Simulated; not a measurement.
# Direct or indirect: ZnIBr sheet (P3m1)

```
I Br Zn
1.0
     3.96836    0.00000    0.00000
     1.98418    3.43670    0.00000
     0.00000    0.00000   29.99754
I Br Zn
1 1 1
Direct
  0.33333 0.33333 0.37252
  0.00000 0.00000 0.26945
  0.66667 0.66667 0.31732
```

Method: PBE, independent particles, without spin-orbit coupling, line width 0.15 eV (Gaussian). The band structure gives a fundamental gap of 2.20 eV. The spectrum of vertical transitions near the edge:

```
E (eV)  absorbance (%), E ∥ xy
  1.74                    0.00
  1.86                    0.00
  1.98                    0.00
  2.10                    0.00
  2.22                    0.00
  2.34                    0.01
  2.46                    0.13
  2.58                    0.51
  2.70                    1.11
  2.82                    1.70
  2.94                    1.99
  3.06                    2.17
  3.18                    2.49
  3.30                    2.84
  3.42                    2.90
  3.54                    2.62
  3.66                    2.75
  3.78                    3.51
```

Q: Is the gap direct or indirect, and about where do vertical transitions set in?

A: Indirect, by the band path, whose least direct gap is 2.57 eV. The curves fit this: they stay near zero above 2.20 eV and rise only from about 2.6 eV, though a forbidden direct transition would look alike. Lines are broadened by 0.15 eV, which spreads the edge, and phonons, which would give weak absorption from the fundamental gap up, are left out.

Cells made by substitution are models, which may or may not match a known phase.

What the underlying runs cost (PBE, ZnIBr, 3 atoms, k-mesh 8×8×1, cutoff 420 eV), all on 4 threads of Intel Xeon Platinum 8488C (Sapphire Rapids), shared host:

| run | dense mesh | wall time |
| --- | --- | --- |
| cell relaxation | – | 6.5 s |
| SCF and bands | – | 8 s |
| SCF and optical response | 15×15×1 | 38 s |

[Logs are printed without paths, hosts, clocks, repeated set-up lines and the standing remarks that a program may print on its own settings, such as how far it seeks lower states.]
